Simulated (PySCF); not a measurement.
Gas-phase reaction: 3 Si(CH3)4 = 3 ethylsilane + 2 C3H6 (cyclic)

Method: PySCF energies plus ideal-gas RRHO corrections (1 bar). † marks an energy on the PBE0/def2-TZVP geometry and frequencies; other levels use their own. 6-31G* has spherical d functions here. All species are closed-shell singlets. B3LYP is the form with VWN-RPA correlation. The harmonic model lacks anharmonicity and excited electronic states, which grow with temperature; levels with a mode under 35 cm⁻¹ are left out. Internal rotation in Si(CH3)4, ethylsilane is treated as a harmonic vibration of one conformer, which makes the entropy rough.

ΔH° and ΔS° at 298 K: B3LYP/6-31G* 547 kJ, 295 J/K; BLYP/def2-TZVP† 565 kJ, 298 J/K; HF/6-31G* 531 kJ, 302 J/K.

With the heat capacities included, give log10 K (1 bar) at 600, 1200, 1800, 2000, 2500 K from B3LYP/6-31G*, BLYP/def2-TZVP†, HF/6-31G*.


```
T (K)  B3LYP/6-31G*  BLYP/def2-TZVP†  HF/6-31G*
-----  ------------  ---------------  ---------
600           -32.9            -34.3      -31.1
1200          -10.1            -10.8       -9.2
1800           -2.7             -3.2       -2.1
2000           -1.3             -1.8       -0.7
2500            1.3              0.9        1.7
```
